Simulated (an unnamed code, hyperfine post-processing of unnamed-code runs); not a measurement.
**7Li NMR of paramagnetic Li2CrO2**

Wanted: contact shifts and dipolar anisotropies of 7Li and 17O in paramagnetic Li2CrO2 at 330 K.

Main program and level: unnamed code; DFT, PBEsol+U, plane-wave PAW, default files (PAW set soft_2), collinear spin, scalar-relativistic.

In doubt: where a d or f shell is part filled, a hybrid can land on a higher state (unnamed code), so the values of those runs are not to be relied on.

**1. Set-up**

It takes space group Cmc2_1 (No. 36, orthorhombic). The conventional cell has a = 2.952 Å, b = 9.849 Å, c = 7.206 Å, α = 90.00°, β = 90.00°, γ = 90.00°. Nearest to Cr lie 4 O at 2.02 to 2.04 Å. O has 4 Li at 1.91 to 2.15 Å and 2 Cr at 2.04 Å nearest. Nearest to O lie 3 Li at 1.90 to 1.96 Å and 2 Cr at 2.02 Å. Nearest to Li lie 4 O at 1.96 to 2.15 Å. Nearest to Li lie 3 O at 1.90 to 1.91 Å. Farther neighbours and most contacts between anions are not listed.

The cell is a computed entry of the Materials Project; it need not be the form that is stable at ambient conditions. The atoms were relaxed beforehand at this level of theory at fixed cell, with all moments parallel.

**2. All moments parallel**

The hyperfine field is read from the state with all Cr moments parallel, which stands for the saturated paramagnet. A Hubbard U holds the open shell closer to the ion than the plain functional does, which changes how much spin reaches the ligands.

Input file input.yaml:

```yaml
crystal:
  lattice:
    - [1.476012, -4.924545, 0.0]
    - [1.476012, 4.924545, 0.0]
    - [0.0, 0.0, 7.206498]
  atoms:
    - { symbol: Cr, position: [0.1578352833, 0.8421647167, 0.5142569582], spin: 4.0 }
    - { symbol: Cr, position: [0.8421647167, 0.1578352833, 0.0142569582], spin: 4.0 }
    - { symbol: O, position: [0.4724182547, 0.5275817453, 0.0953316018] }
    - { symbol: O, position: [0.218605426, 0.781394574, 0.9262513883] }
    - { symbol: O, position: [0.5275817453, 0.4724182547, 0.5953316018] }
    - { symbol: O, position: [0.781394574, 0.218605426, 0.4262513883] }
    - { symbol: Li, position: [0.4008761898, 0.5991238102, 0.3527129802] }
    - { symbol: Li, position: [0.0936927173, 0.9063072827, 0.1263380716] }
    - { symbol: Li, position: [0.5991238102, 0.4008761898, 0.8527129802] }
    - { symbol: Li, position: [0.9063072827, 0.0936927173, 0.6263380716] }
magnetization:
  spin_polarized: true
kpoints:
  mp_grid: { grid: [7, 7, 3] }
scf:
  lower_state_search: "off"
  occupations: { method: fermi_dirac, width: 0.02 }
hamiltonian:
  xc: pbesol
  hubbard: [{ species: Cr, l: d, u_eff: 3.7 }]
output:
  efg:
    contact_densities: true
    quadrupole_moments_barn: { Cr: -0.15, O: -0.02558, Li: -0.0401 }
  forces: false
  write_density: true
  write_potential: true
  elf: true
  volumetric_format: npy
```

Run with:

```
dft run input.yaml --threads 4 --pin off --max-ram 8192MiB --backend cpu --events-out ev --progress --plain --runs-dir out
```

Numbers of over 12 decimals in the logs are rounded to 6 here.

Output:

```text
[a pick of lines, long numbers rounded; other set-up, energy and force rows are left out]
Functional definition: PBEsol
Crystal: 10 atoms, lattice volume = 104.764 Å³
Basis set: ecut = 420 eV, 2029 PW (Γ)
Symmetry: 4 space group operations
Magnetic group: BNS 36.172 (UNI 270), of the structure as read, at distance tolerance 4.7e-5 Å
k-points: 32 of 147 (time reversal used)
Functional: x = pbesol(κ = 0.804, μ = 0.123457), c = pbesol(β = 0.046)
SCF iter   1: F=—  HF=-9756.083158 eV  |F-HF|=—  |Δ(HF+E_count)|=         —  Δρ=7.00e-2 (↑7.00e-2 ↓2.34e-2)  dr2=4.49e0  dr2_m=1.15e0  M=8.000 μB ∫|m|=8.795 μB  β_m=0.30  ethr=3.10e-3  ⟨swp⟩=5.8  Hψ=10345  notcnv=0
preconditioner: auto → Resta (q_TF=auto, 2.513 Å⁻¹)  ε∞=4.9  [insulator: Δε(μ)=1.267 eV  Ē_g=11.648 eV  σ=0.020 eV  W_gap=1.00  n_scr=26 (ndim 8)  ℏωp=22.9 eV  f_vac=0.000  D(μ)=0.00/eV (n_scr^D=0)  ε∞_Penn≈4.9]
SCF iter   2: F=—  HF=-9755.922113 eV  |F-HF|=—  |Δ(HF+E_count)|=   1.61e-1  Δρ=3.06e-2 (↑3.06e-2 ↓1.71e-2)  dr2=1.07e0  dr2_m=2.98e-1  M=8.000 μB ∫|m|=8.562 μB  β_m=0.30  ethr=3.10e-3  ⟨swp⟩=2.9  Hψ=5905  notcnv=0  defer=360
SCF iter   3: F=—  HF=-9756.340443 eV  |F-HF|=—  |Δ(HF+E_count)|=   4.18e-1  Δρ=2.05e-2 (↑2.05e-2 ↓1.31e-2)  dr2=6.51e-1  dr2_m=1.29e-1  M=8.000 μB ∫|m|=8.483 μB  β_m=0.65  ethr=1.67e-3  ⟨swp⟩=2.0  Hψ=3152  notcnv=0  defer=358
SCF iter   4: F=—  HF=-9756.938233 eV  |F-HF|=—  |Δ(HF+E_count)|=   5.98e-1  Δρ=7.16e-3 (↑7.16e-3 ↓5.94e-3)  dr2=1.14e-1  dr2_m=5.74e-3  M=8.000 μB ∫|m|=8.337 μB  β_m=0.60  ethr=1.02e-3  ⟨swp⟩=2.8  Hψ=5248  notcnv=0  defer=344
SCF iter   5: F=—  HF=-9756.917050 eV  |F-HF|=—  |Δ(HF+E_count)|=   2.12e-2  Δρ=3.44e-3 (↑3.44e-3 ↓1.40e-3)  dr2=2.13e-2  dr2_m=3.49e-3  M=8.000 μB ∫|m|=8.291 μB  β_m=0.68  ethr=1.79e-4  ⟨swp⟩=2.5  Hψ=5293  notcnv=0  defer=332
SCF iter   6: F=—  HF=-9756.917579 eV  |F-HF|=—  |Δ(HF+E_count)|=   5.30e-4  Δρ=1.27e-3 (↑7.98e-4 ↓1.27e-3)  dr2=3.03e-3  dr2_m=3.60e-4  M=8.000 μB ∫|m|=8.277 μB  β_m=0.73  ethr=3.33e-5  ⟨swp⟩=2.3  Hψ=4186  notcnv=0  defer=326
SCF iter   7: F=—  HF=-9756.918169 eV  |F-HF|=—  |Δ(HF+E_count)|=   5.90e-4  Δρ=3.71e-4 (↑3.71e-4 ↓2.92e-4)  dr2=6.04e-4  dr2_m=1.19e-5  M=8.000 μB ∫|m|=8.271 μB  β_m=0.80  ethr=4.73e-6  ⟨swp⟩=2.0  Hψ=4361  notcnv=0  defer=326
SCF iter   8: F=—  HF=-9756.918222 eV  |F-HF|=—  |Δ(HF+E_count)|=   5.30e-5  Δρ=1.91e-4 (↑1.91e-4 ↓1.66e-4)  dr2=1.11e-4  dr2_m=1.25e-6  M=8.000 μB ∫|m|=8.268 μB  β_m=0.69  ethr=9.44e-7  ⟨swp⟩=2.0  Hψ=3981  notcnv=0  defer=326
SCF iter   9: F=—  HF=-9756.918209 eV  |F-HF|=—  |Δ(HF+E_count)|=   1.34e-5  Δρ=6.69e-5 (↑6.69e-5 ↓5.32e-5)  dr2=9.86e-6  dr2_m=9.38e-7  M=8.000 μB ∫|m|=8.268 μB  β_m=0.77  ethr=1.74e-7  ⟨swp⟩=2.1  Hψ=3862  notcnv=0  defer=326
SCF iter  10: F=—  HF=-9756.918207 eV  |F-HF|=—  |Δ(HF+E_count)|=   1.42e-6  Δρ=2.71e-5 (↑2.42e-5 ↓2.71e-5)  dr2=2.04e-6  dr2_m=1.82e-7  M=8.000 μB ∫|m|=8.268 μB  β_m=0.89  ethr=1.54e-8  ⟨swp⟩=2.0  Hψ=3842  notcnv=0  defer=324
SCF iter  11: F=—  HF=-9756.918208 eV  |F-HF|=—  |Δ(HF+E_count)|=   5.27e-7  Δρ=9.86e-6 (↑9.86e-6 ↓3.30e-6)  dr2=1.57e-7  dr2_m=2.12e-8  M=8.000 μB ∫|m|=8.269 μB  β_m=0.94  ethr=3.18e-9  ⟨swp⟩=2.1  Hψ=3711  notcnv=0  defer=324
SCF iter  12: F=-9756.918208 eV  HF=-9756.918208 eV  |F-HF|=9.30e-10  |Δ(HF+E_count)|=   2.23e-9  Δρ=1.43e-6 (↑1.43e-6 ↓7.71e-7)  dr2=5.59e-9  dr2_m=3.31e-10  M=8.000 μB ∫|m|=8.269 μB  ethr=1.56e-10  ⟨swp⟩=8.7  Hψ=8694  notcnv=0
SCF 1 converged in 12 iterations: F = -9756.918208 eV  dr2 = 5.59e-9
SCF converged after 12 iterations
Magnetization: 8.0000 μB (36.0000 up, 28.0000 down)
Absolute magnetization: 8.2787 μB (∫|ρ↑−ρ↓|, with the PAW one-centre terms)
Per-site moments (μB) at R_I (Å): [(2.979646, 0.831348), (2.979646, 0.831348), (-0.00686207, 0.788645), (-0.00184565, 0.781873), (-0.00686207, 0.788645), (-0.00184565, 0.781873), (0.00139484, 0.808783), (0.00651472, 0.781873), (0.00139484, 0.808783), (0.00651472, 0.781873)]
Free energy (F): -9756.918208 eV
Fermi energy:    7.382133 eV
--- PAW observables at the nuclei: V_zz in 10²¹ V/m², potentials from the cell's mean, atoms counted from 1 ---
  atom   1  Cr V_zz =    +5.256452   η = 0.2128   by run symmetry: allowed   C_q = -19.0651 MHz
            electrostatic potential = -2855.575638 V   contact ρ = 76134.249544 e/Å³   contact ρ_s (e/Å³): all electrons +0.511422, valence +7.172830
  atom   2  Cr V_zz =    +5.256452   η = 0.2128   by run symmetry: allowed   C_q = -19.0651 MHz
            electrostatic potential = -2855.575638 V   contact ρ = 76134.249544 e/Å³   contact ρ_s (e/Å³): all electrons +0.511422, valence +7.172830
  atom   3  O  V_zz =    -1.894553   η = 0.0491   by run symmetry: allowed   C_q = +1.1718 MHz
            electrostatic potential = -620.963817 V   contact ρ = 2142.104893 e/Å³   contact ρ_s (e/Å³): all electrons -0.124200, valence -0.132816
  atom   4  O  V_zz =    -2.016580   η = 0.3039   by run symmetry: allowed   C_q = +1.2473 MHz
            electrostatic potential = -621.100660 V   contact ρ = 2142.491582 e/Å³   contact ρ_s (e/Å³): all electrons +0.005485, valence +0.002181
  atom   5  O  V_zz =    -1.894553   η = 0.0491   by run symmetry: allowed   C_q = +1.1718 MHz
            electrostatic potential = -620.963817 V   contact ρ = 2142.104893 e/Å³   contact ρ_s (e/Å³): all electrons -0.124200, valence -0.132816
  atom   6  O  V_zz =    -2.016580   η = 0.3039   by run symmetry: allowed   C_q = +1.2473 MHz
            electrostatic potential = -621.100660 V   contact ρ = 2142.491582 e/Å³   contact ρ_s (e/Å³): all electrons +0.005485, valence +0.002181
  atom   7  Li V_zz =    -0.101470   η = 0.8048   by run symmetry: allowed   C_q = +0.0984 MHz
            electrostatic potential = -169.073242 V   contact ρ = 93.088962 e/Å³   contact ρ_s (e/Å³): all electrons -0.006631, valence -0.006517
  atom   8  Li V_zz =    +0.267967   η = 0.1779   by run symmetry: allowed   C_q = -0.2598 MHz
            electrostatic potential = -168.846445 V   contact ρ = 93.134684 e/Å³   contact ρ_s (e/Å³): all electrons +0.037002, valence +0.034985
  atom   9  Li V_zz =    -0.101470   η = 0.8048   by run symmetry: allowed   C_q = +0.0984 MHz
            electrostatic potential = -169.073242 V   contact ρ = 93.088962 e/Å³   contact ρ_s (e/Å³): all electrons -0.006631, valence -0.006517
  atom  10  Li V_zz =    +0.267967   η = 0.1779   by run symmetry: allowed   C_q = -0.2598 MHz
            electrostatic potential = -168.846445 V   contact ρ = 93.134684 e/Å³   contact ρ_s (e/Å³): all electrons +0.037002, valence +0.034985
--- Band table (eV; the first three rows and the last of 64) ---
  k-point 0 ↑: bands = ["-64.8417", "-64.8407", "-37.1908", "-37.1893", "-36.9025", "-36.8938", "-36.3967", "-36.3942", "-36.3074", "-36.3073", "-36.2664", "-36.2663", "-11.1700", "-11.0863", "-10.3516", "-10.3273", "0.8390", "1.0408", "1.8264", "1.9649", "2.3514", "2.9669", "3.0600", "3.8602", "4.3921", "4.5770", "4.6841", "4.7157", "4.8313", "4.9014", "5.0721", "5.1137", "5.3967", "5.6999", "6.4174", "6.5235", "9.3532", "10.3167", "10.3358", "10.5278", "10.6585", "12.5861", "13.6700", "15.0949", "15.4405", "17.2829"]
  k-point 1 ↑: bands = ["-64.8414", "-64.8409", "-37.1901", "-37.1894", "-36.9004", "-36.8960", "-36.3961", "-36.3948", "-36.3074", "-36.3073", "-36.2665", "-36.2664", "-11.1489", "-11.1070", "-10.3457", "-10.3334", "0.8726", "0.9723", "1.8550", "1.9320", "2.6420", "2.9875", "3.0339", "3.3243", "4.4002", "4.5837", "4.7075", "4.7225", "4.8501", "4.9604", "5.0693", "5.0907", "5.6840", "5.8346", "6.3470", "6.3888", "9.5010", "10.1509", "10.3224", "10.3321", "11.0707", "12.1343", "14.0181", "14.4694", "16.4516", "16.9753"]
  k-point 2 ↑: bands = ["-64.8379", "-64.8374", "-37.1873", "-37.1856", "-36.9004", "-36.8927", "-36.3921", "-36.3898", "-36.3338", "-36.3334", "-36.2647", "-36.2644", "-11.0432", "-10.9635", "-10.3530", "-10.3294", "1.1255", "1.2926", "2.0161", "2.1906", "2.2109", "2.8130", "2.9853", "3.3885", "3.5157", "3.6679", "4.3228", "4.3686", "4.6895", "5.1036", "5.4079", "5.5734", "5.8695", "6.0044", "6.2750", "6.4457", "9.7163", "10.0887", "10.1408", "10.7565", "11.2618", "12.7331", "13.9600", "15.5666", "15.8568", "17.0457"]
  k-point 31 ↓: bands = ["-61.2246", "-61.2242", "-37.1731", "-37.1702", "-36.8922", "-36.8919", "-33.0259", "-33.0258", "-32.9375", "-32.9374", "-32.3137", "-32.3131", "-10.8534", "-10.8262", "-10.4236", "-10.4178", "2.1834", "2.3700", "2.7015", "3.0069", "3.6752", "3.7166", "4.0130", "4.0667", "4.4162", "4.4453", "4.5175", "4.5208", "9.0821", "9.4257", "10.8267", "10.9608", "11.6038", "12.0171", "12.1351", "12.1424", "12.2076", "12.2269", "12.6113", "12.6199", "13.5961", "13.8712", "14.9425", "15.5351", "17.3279", "17.8480"]
Occupation matrices written to <dir>
```

It took 12 s on 4 threads of Arm Neoverse V2, shared host; peak memory 0.66 GiB; 44 s of CPU time.

The cell holds 8.00 μB on 2 Cr, so S = 2.00. The contact field is B = (2μ₀/3) μB ρ_s, 7.769 T for 1 e/Å³, and A_iso = γB/(2πS) sums over all ions. The valence part leaves out the polarisation of the shells that the files keep in the core (H has none; for Li and Na most or all inner electrons count as valence):

```
 site  atom  atoms in cell                                                links to Cr  field (T)  valence part (T)  A_iso (MHz)
Li(1)     7              2  7 Cr through links of 84 to 93° (4), 98° (2) and 177° (2)    -0.0515           -0.0506       -0.426
Li(2)     8              2        5 Cr through links of 82° (2), 99° (2) and 170° (2)      0.287             0.272         2.38
 O(1)     3              2                                   bonded to 2 Cr at 2.04 Å     -0.965             -1.03         2.79
 O(2)     4              2                                   bonded to 2 Cr at 2.02 Å     0.0426            0.0169       -0.123
```

Spin density in the bc plane of the conventional cell at fractional x = 0.000, with atoms of Cr and O and Li within 0.2 Å of it.

Ten even steps from '0' (-0.1 e/Å³) to '9' (4.3 e/Å³), each cell a mean:
```
0015972000000000000000000000
0002431000000000000000000000
0000100000000000000000000000
0000000000000000000000000000
0000000000000000000000000000
0000000000000000000000000000
0000000000000000000000000000
0000000000000000000000000000
0000000000000000000000132100
0000000000000000000001487200
0000000000000000000001497200
0000000000000000000000233100
0000000000000000000000010000
0000000000000000000000000000
0000000000000000000000000000
0000000000000000000000000000
0000000000000000000000000000
0000000000000000000000000000
0002321000000000000000000000
0015962000000000000000000000
```
Columns run along b (9.8 Å), rows up along c (7.2 Å), edges of the conventional cell, whose origin can differ from the input's. Atoms in or near the plane, at fractional coordinates: Cr at (0.84, 0.49), Cr at (0.16, 0.99), O at (0.53, 0.90), O at (0.78, 0.07), O at (0.47, 0.40), O at (0.22, 0.57), Li at (0.60, 0.65), Li at (0.91, 0.87), Li at (0.40, 0.15), Li at (0.09, 0.37).

**3. Spin flips**

Above the ordering point the moments are not free: their couplings set the Weiss constant, which scales every shift. Reversing one ion measures these couplings, and shows at once how much of each shift that ion sends.

Edit input.yaml of step 2 so:

```diff
@@ -6,4 +6,4 @@
   atoms:
-    - { symbol: Cr, position: [0.1578352833, 0.8421647167, 0.5142569582], spin: 4.0 }
-    - { symbol: Cr, position: [0.8421647167, 0.1578352833, 0.0142569582], spin: 4.0 }
+    - { symbol: Cr, position: [0.1578352833, 0.8421647167, 0.5142569582], spin: -3.0 }
+    - { symbol: Cr, position: [0.8421647167, 0.1578352833, 0.0142569582], spin: 3.0 }
     - { symbol: O, position: [0.4724182547, 0.5275817453, 0.0953316018] }
@@ -31,5 +31 @@
   forces: false
-  write_density: true
-  write_potential: true
-  elf: true
-  volumetric_format: npy
```

Output:

```text
[a pick of lines, long numbers rounded; other set-up, energy and force rows are left out]
[...]
atom   1  Cr V_zz =    +5.298415   η = 0.2191   by run symmetry: allowed   C_q = -19.2173 MHz
[...]
atom   2  Cr V_zz =    +5.298416   η = 0.2191   by run symmetry: allowed   C_q = -19.2173 MHz
[...]
atom   3  O  V_zz =    -1.863024   η = 0.0710   by run symmetry: allowed   C_q = +1.1523 MHz
[...]
atom   4  O  V_zz =    -1.945408   η = 0.3556   by run symmetry: allowed   C_q = +1.2033 MHz
[...]
atom   5  O  V_zz =    -1.863022   η = 0.0710   by run symmetry: allowed   C_q = +1.1523 MHz
[...]
atom   6  O  V_zz =    -1.945408   η = 0.3556   by run symmetry: allowed   C_q = +1.2033 MHz
[...]
atom   7  Li V_zz =    -0.101057   η = 0.7980   by run symmetry: allowed   C_q = +0.0980 MHz
[...]
atom   8  Li V_zz =    +0.265558   η = 0.1800   by run symmetry: allowed   C_q = -0.2575 MHz
[...]
atom   9  Li V_zz =    -0.101057   η = 0.7980   by run symmetry: allowed   C_q = +0.0980 MHz
[...]
atom  10  Li V_zz =    +0.265558   η = 0.1800   by run symmetry: allowed   C_q = -0.2575 MHz
[...]
Occupation matrices written to <dir>
```

Run time: 13 s. Hardware: 4 threads; peak memory 0.74 GiB; 51 s of CPU time.

The parallel state has -9756.9182 eV at zero smearing. Each flip reverses one ion with all its periodic images. It gives an energy and, by half the change of the contact field, the share of that set of ions in each shift at 330 K (ppm; atoms of one site can get unlike shares):

```
atom reversed  energy (eV)  change (meV)       Li(1)        Li(2)          O(1)          O(2)
          Cr1   -9756.9346         -16.3  -405 / 196  -284 / 1450  -6450 / 2520  -7060 / 7230
```

In mean-field theory Θ = ΔE (S + 1) / (6 S k_B): Θ = -47 K. Couplings between an ion and its own images are missing, and in this cell images lie no farther than 1.2 times the shortest distance between magnetic ions, so couplings that may matter are lost and this Θ is not relied on. Θ = 0 is used for the shifts.

**4. The ladder of functionals**

Spin transfer to the ligands hangs on how far the functional delocalises the open shell, so other levels show how much the fields depend on it.

Contact fields (T) with all moments parallel; times on 4 threads of Arm Neoverse V2, shared host. HSE06 ran on a 5×5×2 mesh, against 7×7×3 for the first row. r2SCANh ran on a 5×5×2 mesh, against 7×7×3 for the first row. Each level takes the cutoff that its files ask for.

```
              level  moment (μB)   time    Li(1)  Li(2)    O(1)    O(2)
PBEsol +U Cr 3.7 eV         8.00   12 s  -0.0515  0.287  -0.965  0.0426
  r2SCAN +U Cr 1 eV         8.00   27 s   -0.180  0.289    1.43    2.82
PBEsol +U Cr 4.5 eV         8.00  9.7 s  -0.0598  0.256   -1.28  -0.352
   HSE06 (in doubt)         8.00   58 s  -0.0926  0.275   0.410    1.63
 r2SCANh (in doubt)         8.00   80 s   -0.186  0.283    1.59    3.03
```

**5. Shifts at temperature**

The shift is δ = B · g μB (S + 1) / (3 k_B (T − Θ)) with g = 2; at 330 K and Θ = 0 K one tesla gives 4071 ppm. The anisotropy is a sum over point dipoles on the Cr ions, scaled alike; on atoms bound to Cr, spin in their own p shell adds an anisotropy that this leaves out.

```
 site  nucleus  δ_iso (ppm)  with the calculated Θ  reduced anisotropy (ppm)  asymmetry
Li(1)      7Li         -210                   -183                     -1020       0.66
Li(2)      7Li         1170                   1020                      1750       0.49
 O(1)      17O        -3930                  -3430                     -3380       0.06
 O(2)      17O          173                    152                     -3190       0.09
```

The reduced anisotropy is δ_zz − δ_iso, with zz the principal value farthest from δ_iso. The Weiss constant adds its own doubt: exchange couplings from semilocal functionals with a U can miss even their sign, and a Θ lower by 100 K would lower every shift by 23 %.

7Li MAS at 2.35 T (38.9 MHz), 62.5 kHz, 330 K; contact and dipolar shift alone, no orbital or quadrupolar part; lines under 1.5 % of the strongest are left out. NMR lines, with heights relative to the strongest:

```
position (ppm)         label  intensity
       -1816.9      Li(1) -1        3.0
        -436.8      Li(2) -1        8.9
        -209.7  Li(1) centre        100
        1170.3  Li(2) centre         88
        1397.4      Li(1) +1        3.3
        2777.5      Li(2) +1        7.2
        4384.7      Li(2) +2        1.7
```

17O MAS at 2.35 T (13.6 MHz), 62.5 kHz, 330 K; contact and dipolar shift alone, no orbital or quadrupolar part; lines under 1.5 % of the strongest are left out. Lines of the NMR spectrum (strongest = 100):

```
position (ppm)        label  intensity
       -8534.3      O(1) -1        3.3
       -4432.4      O(2) -1        3.0
       -3928.3  O(1) centre         99
         173.5  O(2) centre        100
         677.6      O(1) +1        4.0
        4779.4      O(2) +1        3.6
```

**6. What came out**

* spin of Cr: 2.00
* Weiss constant, mean field (rough, not used): -47 K
* 7Li contact shift at 330 K, Θ = 0 K: -210, 1170 ppm
* 17O contact shift at 330 K, Θ = 0 K: -3930, 173 ppm

**Reading.** At 330 K the Cr moments shift 7Li on Li(1) by -210 ppm, 7Li on Li(2) by 1170 ppm, 17O on O(1) by -3930 ppm and 17O on O(2) by 173 ppm, scaled with a pure Curie law. No measured Weiss constant is at hand, and the one from single flips is too rough to scale with, so the shifts are given for a pure Curie law; each 30 K of Θ would move them by about 9 %. The calculated Θ of -47 K would multiply them by 0.87. Over the levels shown that keep the moment and carry no mark, the field at Li(1) runs from -0.180 T (r2SCAN +U Cr 1 eV) to -0.0515 T (PBEsol +U Cr 3.7 eV); among the sites in the table it changes sign at O(1) and O(2). On O(1) and O(2) the levels differ even in sign, so neither size nor sign of that shift is settled. 2 further runs of this session (trial settings, or flips that did not finish) are not shown. The shift of Li(1) is negative: the spin density at the nucleus is opposite to the Cr moments, the mark of spin polarisation outweighing delocalisation. All this holds only well above the ordering temperature and the strongest exchange, neither of which is computed. The orbital (chemical) shift and the pseudocontact shift from g anisotropy are not included. For anions bound to the magnetic ion the point-dipole anisotropy lacks the spin in their own p orbitals, and their lines are broad and relax fast. On O(2) total and valence fields differ by over a quarter of the total (by up to 0.60 times the total); that core part hangs on the functional and on the program's treatment of the cores, and where it exceeds the total neither size nor sign of the shift is settled. The dipole sum is for a spherical crystallite; bulk susceptibility, which broadens real lines, and quadrupolar couplings are left out.

[Logs are printed without paths, hosts, clocks, repeated set-up lines and the standing remarks that a program may print on its own settings, such as how far it seeks lower states.]

[Hosts, paths, dates, database ids (printed as entryN), source tags and the programs' standing remarks are cut or masked in the printed files.]
